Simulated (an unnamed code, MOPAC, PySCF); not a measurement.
Species: BeF, charge 1, multiplicity 1. SMILES: [F][Be+]
Geometry from a B3LYP-D3(BJ)/def2-TZVP (unnamed code) optimisation:
```
Be
F 1 1.3229
```
Charge +1, spin multiplicity 1.

Unscaled harmonic wavenumbers (cm⁻¹) in rising order, each level at the stationary point that it reaches from this structure (no distance between atoms moves by over 0.3 Å); the order of modes can differ between levels, and a negative number is imaginary. B3LYP-D3(BJ)/def2-TZVP (PySCF, at the structure above): 1420.

AM1 (MOPAC): 1245. Zero-point energy 1.8 against 2.0 kcal/mol; where all levels lie over 400 cm⁻¹, the wavenumbers are on average 0.877 times those of B3LYP-D3(BJ)/def2-TZVP.

HF/6-31G* (unnamed code): 1516. Zero-point energy 2.2 against 2.0 kcal/mol; where all levels lie over 400 cm⁻¹, the wavenumbers are on average 1.067 times those of B3LYP-D3(BJ)/def2-TZVP.
